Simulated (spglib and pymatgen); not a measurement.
## CeZnSbO structure problem

The cell below is in an arbitrary setting: basis, origin, orientation and order of atoms are not standard.

```
CeZnSbO
1.0
    1.84470     7.37074    -7.19563
    3.92110     0.32940     1.34265
    1.36690    -1.52797    -3.61706
Ce O Sb Zn
2 2 2 2
Direct
  0.69426   0.34379   0.72945
  0.45364   0.84379   0.47007
  0.57395   0.34379   0.34976
  0.57395   0.84379   0.84976
  0.88710   0.84379   0.03661
  0.26080   0.34379   0.16291
  0.07395   0.34379   0.84976
  0.07395   0.84379   0.34976
```

**Question.** Reduce this cell to its standard setting and name the space group.

**Answer.** Tetragonal, point group 4/mmm, Pearson symbol tP8; the primitive cell holds 8 atoms. Sites, in one of the equivalent choices of origin:

Space group P4/nmm, origin choice 1 (No. 129); a = b = 4.1577 Å, c = 9.6032 Å, α = β = γ = 90.00°

```json
[
 {"atom": "Ce", "site": "2c", "symmetry": "4mm", "x": "0.0000", "y": "0.5000", "z": "0.3797"},
 {"atom": "Zn", "site": "2a", "symmetry": "-4m2", "x": "0.0000", "y": "0.0000", "z": "0.0000"},
 {"atom": "Sb", "site": "2c", "symmetry": "4mm", "x": "0.5000", "y": "0.0000", "z": "0.1868"},
 {"atom": "O", "site": "2b", "symmetry": "-4m2", "x": "0.5000", "y": "0.5000", "z": "0.5000"}
]
```

The structure is the DFT-relaxed one (GGA, GGA+U or r2SCAN) of Materials Project entry mp-22620. (spglib and pymatgen; tolerance 0.01 Å.)
